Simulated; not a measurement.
**Worked sum: energy of one form of SnPbO3 over another**

Subject: the energy of one form of SnPbO3 over another. The value is E(A) − E(B), in meV per atom.

A: SnPbO3 (R3c), 10 atoms in the cell; this is a structure built by hand that this text hasn't matched to a measured one.
```
PbSnO3
1.0
   -2.92788     5.07123     0.00000
   -5.85576     0.00000     0.00000
   -2.92788     1.69041     4.77643
Pb Sn O
2 2 6
Cartesian
 -8.78363   5.07123   4.00682
 -2.92788   1.69041   1.61861
 -8.78363   5.07123   0.19332
 -5.85576   3.38082   2.58153
 -6.18580   1.76716   1.22837
 -4.29326   3.90183   1.22837
 -7.08821   4.47348   1.22837
 -4.49038   2.21142   3.61658
 -5.52571   5.14798   3.61658
 -7.55118   2.78307   3.61658
```

B: SnPbO3 (P4mm), 5 atoms in the cell; this is a structure built by hand that this text hasn't matched to a measured one.
```xyz
5
Lattice="4.1271 0.0000 0.0000 0.0000 4.1271 0.0000 0.0000 0.0000 4.1881" Properties=species:S:1:pos:R:3 pbc="T T T"
Sn     2.0635     2.0635     1.8257
Pb     0.0000     0.0000     0.0024
O      2.0635     2.0635     3.8505
O      2.0635     0.0000     1.5708
O      0.0000     2.0635     1.5708
```

Method: PAW, neutral cells at 0 K with nuclei at rest, on structures from PBE. The program runs with its default PAW set. Other levels take these structures. The lattices are those relaxed with PBE, so at other levels the solids can be strained. The PAW files were made for PBE and serve at the other functionals too. Space groups of crystals are read within 0.01 Å. The runs are scalar-relativistic, without spin-orbit coupling.

Total energies of the cells in eV, at zero smearing width. They compare only within one column; the weights balance every element.

```tsv
cell	atoms	weight	LDA
A: SnPbO3 (R3c)	10	+1	-38294.38122
B: SnPbO3 (P4mm)	5	−2	-19147.08430
```

LDA: (-38294.38122) − 2 × (-19147.08430) = -0.213 eV; dividing by 10 atoms gives -21 meV/atom.

What follows from the LDA value: Against the thermal energy at 300 K, k_BT = 25.9 meV, the difference of 21.3 meV per atom is 0.82 k_BT. To turn the order at 1000 K, where k_BT = 86.2 meV, the higher one would need 0.25 k_B per atom more entropy.
